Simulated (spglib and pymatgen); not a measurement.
A powder of Sm₂Ga₂Co₅ is trigonal.

Simulated powder pattern, Cu Kα1, λ = 1.54056 Å (kinematic, ideal powder, no thermal factors, no anomalous dispersion; the 18 strongest lines at most, above 1 %, up to 2θ = 90°):

```csv
2θ (°),I/Imax (%)
32.28,34
34.14,55
34.41,26
39.71,33
39.97,7.8
41.50,100
43.73,8.1
44.92,13
46.54,7.7
46.75,12
48.56,8.4
59.95,11
61.11,10
61.29,9.8
66.15,24
66.47,11
67.56,7.4
71.90,23
```

Question: Assign Miller indices and find the cell.

Answer: Centring R, a = 5.2485 Å, b = 5.2485 Å, c = 34.9493 Å, α = 90.00°, β = 90.00°, γ = 120.00°. Lines: 32.28° (1 0 -1 10), 34.14° (1 1 -2 0), 34.41° (0 1 -1 11), 39.71° (0 2 -2 1), 39.97° (2 0 -2 2), 41.50° (1 1 -2 9), 43.73° (0 2 -2 7), 44.92° (2 0 -2 8), 46.54° (1 1 -2 12), 46.75° (0 0 0 18), 48.56° (0 1 -1 17), 59.95° (2 1 -3 10), 61.11° (3 0 -3 0), 61.29° (1 2 -3 11), 66.15° (0 3 -3 9)+(3 0 -3 9), 66.47° (1 1 -2 21), 67.56° (2 0 -2 20), 71.90° (2 2 -4 0). The structure behind the pattern has space group R-3m, hexagonal axes (No. 166); the lines alone need not fix it.

Coordinates from mp-1188855 of the Materials Project (computed, not measured). Analysis: spglib and pymatgen, 0.01 Å.
